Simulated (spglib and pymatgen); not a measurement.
```
CELL_PARAMETERS angstrom
      0.00000     5.00833     5.00833
      5.00833     0.00000     5.00833
      5.00833     5.00833     0.00000
ATOMIC_POSITIONS crystal
  Re 0.00000 0.00000 0.00000
  H  0.69030 0.69030 0.92910
  H  0.30970 0.30970 0.07090
  H  0.30970 0.07090 0.30970
  H  0.69030 0.92910 0.69030
  H  0.69030 0.69030 0.69030
  H  0.30970 0.30970 0.30970
  H  0.07090 0.30970 0.30970
  H  0.92910 0.69030 0.69030
  N  0.75000 0.75000 0.75000
  N  0.25000 0.25000 0.25000
  Cl 0.76226 0.76226 0.23774
  Cl 0.23774 0.23774 0.76226
  Cl 0.23774 0.76226 0.76226
  Cl 0.76226 0.23774 0.23774
  Cl 0.76226 0.23774 0.76226
  Cl 0.23774 0.76226 0.23774
```

**Question.** Give the reciprocal lattice vectors (with 2π) and the volume of the Brillouin zone.

**Answer.** rows in 1/Å:
```
-0.6273   0.6273   0.6273
 0.6273  -0.6273   0.6273
 0.6273   0.6273  -0.6273
```

Zone volume 0.9873 Å⁻³.

**Question.** Reduce the Γ-centred 6×6×6 Monkhorst–Pack mesh by symmetry and time reversal: how many points are left?

**Answer.** 16 of 216.

Structure: Materials Project mp-632724, relaxed with DFT. Analysis: spglib and pymatgen, 0.01 Å.
